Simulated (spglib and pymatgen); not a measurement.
```
CELL_PARAMETERS angstrom
      8.43654     0.00000     0.00000
      0.00000     2.67743     4.57127
      0.00000    -2.67743     4.57127
ATOMIC_POSITIONS crystal
  Zr 0.79807 0.33519 0.33519
  Zr 0.20193 0.33519 0.33519
  Zr 0.67933 0.67299 0.67299
  Zr 0.32067 0.67299 0.67299
  Al 0.74943 0.99467 0.99467
  Al 0.25057 0.99467 0.99467
  Al 0.00000 0.82894 0.34346
  Al 0.00000 0.34346 0.82894
  Os 0.00000 0.83037 0.83037
  Os 0.50000 0.16727 0.66019
  Os 0.50000 0.66019 0.16727
  Os 0.50000 0.16404 0.16404
```

### Question
Give the reciprocal lattice vectors (with 2π) and the volume of the Brillouin zone.

### Answer
rows in 1/Å:
```
 0.7448   0.0000   0.0000
 0.0000   1.1734   0.6872
 0.0000  -1.1734   0.6872
```

Zone volume 1.201 Å⁻³.

### Question
Reduce the Γ-centred 5×10×10 Monkhorst–Pack mesh by symmetry and time reversal: how many points are left?

### Answer
93 of 500.

The structure is the DFT-relaxed one (GGA, GGA+U or r2SCAN) of Materials Project entry mp-1215317. Worked out with spglib and pymatgen to 0.01 Å.
